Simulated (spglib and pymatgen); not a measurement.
## YbRu$_{2}$: one structure

Space group P6₃/mmc (No. 194); a = b = 5.2184 Å, c = 8.8728 Å, α = β = 90.00°, γ = 120.00°

```json
[
 {"atom": "Yb", "site": "4f", "symmetry": "3m.", "x": "0.3333", "y": "0.6667", "z": "0.0645"},
 {"atom": "Ru", "site": "2a", "symmetry": "-3m.", "x": "0.0000", "y": "0.0000", "z": "0.0000"},
 {"atom": "Ru", "site": "6h", "symmetry": "mm2", "x": "0.3436", "y": "0.1718", "z": "0.2500"}
]
```

Question: Which lines does a powder of this crystal give with neutron radiation (λ = 1.5401 Å)?

Answer: Simulated powder pattern, neutron, λ = 1.5401 Å (kinematic, ideal powder, no thermal factors, coherent scattering alone; the 30 strongest lines at most, above 1 %, up to 2θ = 90°):

```csv
2θ (°),d (Å),I/Imax (%),hkl
28.15,3.166,3.6,(1 0 -1 2)
34.33,2.609,42,(1 1 -2 0)
36.26,2.475,88,(1 0 -1 3)
39.85,2.260,13,(2 0 -2 0)
40.04,2.249,100,(1 1 -2 2)
40.63,2.218,12,(0004)
41.18,2.190,70,(2 0 -2 1)
44.97,2.013,6.8,(2 0 -2 2)
45.50,1.991,8.9,(1 0 -1 4)
55.57,1.652,9.7,(1 0 -1 5)
57.77,1.594,4.8,(2 1 -3 2)
61.48,1.506,16,(3 0 -3 0)
62.75,1.479,63,(2 1 -3 3)
62.76,1.479,8.9,(0006)
65.35,1.426,45,(3 0 -3 2)
66.45,1.405,8.5,(1 0 -1 6)
66.98,1.396,63,(2 0 -2 5)
69.36,1.353,14,(2 1 -3 4)
72.35,1.305,56,(2 2 -4 0)
76.97,1.237,27,(2 0 -2 6)
77.47,1.231,15,(2 1 -3 5)
78.24,1.220,6.2,(1 0 -1 7)
83.71,1.154,48,(3 1 -4 3)
85.93,1.130,4.2,(4 0 -4 0)
86.44,1.125,24,(2 2 -4 4)
86.80,1.121,23,(4 0 -4 1)
87.06,1.118,8.6,(2 1 -3 6)
88.30,1.105,4.5,(2 0 -2 7)
89.39,1.095,2.5,(4 0 -4 2)
89.77,1.091,6.8,(3 1 -4 4)
```

Coordinates from mp-1102295 of the Materials Project (computed, not measured). By spglib and pymatgen, symprec 0.01 Å.
